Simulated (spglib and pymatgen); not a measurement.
Simulated powder pattern, Cu Kα, λ = 1.54184 Å (kinematic, ideal powder, no thermal factors, no anomalous dispersion; the 14 strongest lines at most, above 1 %, up to 2θ = 90°):

```json
[
 {"2θ (°)": "8.29", "I/Imax (%)": "100"},
 {"2θ (°)": "20.63", "I/Imax (%)": "33"},
 {"2θ (°)": "24.93", "I/Imax (%)": "12"},
 {"2θ (°)": "27.16", "I/Imax (%)": "14"},
 {"2θ (°)": "28.44", "I/Imax (%)": "31"},
 {"2θ (°)": "30.12", "I/Imax (%)": "48"},
 {"2θ (°)": "33.11", "I/Imax (%)": "14"},
 {"2θ (°)": "34.20", "I/Imax (%)": "15"},
 {"2θ (°)": "37.29", "I/Imax (%)": "30"},
 {"2θ (°)": "40.06", "I/Imax (%)": "10"},
 {"2θ (°)": "41.89", "I/Imax (%)": "11"},
 {"2θ (°)": "41.98", "I/Imax (%)": "15"},
 {"2θ (°)": "43.75", "I/Imax (%)": "25"},
 {"2θ (°)": "43.83", "I/Imax (%)": "15"}
]
```

Q: Which structure gives this pattern?
A. K3Ta2Cu3S8, C2/c (No. 15), a = 23.7096 Å, b = 5.5395 Å, c = 14.3896 Å, α = γ = 90.00°, β = 120.26°
B. KEu2CuS6, Fddd, origin choice 1 (No. 70), a = 8.2624 Å, b = 10.8208 Å, c = 42.6383 Å, α = β = γ = 90.00°
C. K3Cu2(BiS2)5, Pnnm (No. 58), a = 14.2829 Å, b = 17.7883 Å, c = 4.0348 Å, α = β = γ = 90.00°
D. K3Nb2Cu3S8, C2/c (No. 15), a = 23.8547 Å, b = 5.5736 Å, c = 14.5235 Å, α = γ = 90.00°, β = 120.33°

A: B, KEu2CuS6, Fddd, origin choice 1 (No. 70), a = 8.2624 Å, b = 10.8208 Å, c = 42.6383 Å, α = β = γ = 90.00°

Other candidates: K3Nb2Cu3S8, DFT-relaxed, Materials Project mp-581419; K3Ta2Cu3S8, DFT-relaxed, Materials Project mp-1197797; K3Cu2(BiS2)5, DFT-relaxed, Materials Project mp-556522.

The structure is the DFT-relaxed one (GGA, GGA+U or r2SCAN) of Materials Project entry mp-680171. By spglib and pymatgen, symprec 0.01 Å.
